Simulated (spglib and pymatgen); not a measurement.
Simulated powder pattern, Fe Kα, λ = 1.93735 Å (kinematic, ideal powder, no thermal factors, no anomalous dispersion; the 14 strongest lines at most, above 1 %, up to 2θ = 90°):

| 2θ (°) | I/Imax (%) |
|---|---|
| 23.86 | 24 |
| 23.99 | 13 |
| 32.85 | 41 |
| 42.04 | 22 |
| 42.28 | 13 |
| 45.10 | 39 |
| 48.00 | 100 |
| 48.22 | 46 |
| 63.35 | 14 |
| 63.53 | 8.2 |
| 76.67 | 8.3 |
| 77.15 | 16 |
| 85.36 | 20 |
| 85.52 | 9.2 |

Task: Which structure gives this pattern?
(A) LiMg2, Cmcm (No. 63), a = 9.3709 Å, b = 5.3718 Å, c = 5.0523 Å, α = β = γ = 90.00°
(B) LiMg2, C2/m (No. 12), a = 10.7350 Å, b = 3.4327 Å, c = 7.1412 Å, α = γ = 90.00°, β = 109.29°
(C) Mg3Cd, Pmm2 (No. 25), a = 3.2062 Å, b = 5.0284 Å, c = 5.3494 Å, α = β = γ = 90.00°
(D) LiMg3, P-6m2 (No. 187), a = b = 3.1462 Å, c = 10.1216 Å, α = β = 90.00°, γ = 120.00°

Result: A, LiMg2, Cmcm (No. 63), a = 9.3709 Å, b = 5.3718 Å, c = 5.0523 Å, α = β = γ = 90.00°

Other candidates: LiMg3, DFT-relaxed, Materials Project mp-1094665; Mg3Cd, DFT-relaxed, Materials Project mp-1016237; LiMg2, DFT-relaxed, Materials Project mp-973455.

Structure: Materials Project mp-1094593, relaxed with DFT. By spglib and pymatgen, symprec 0.01 Å.
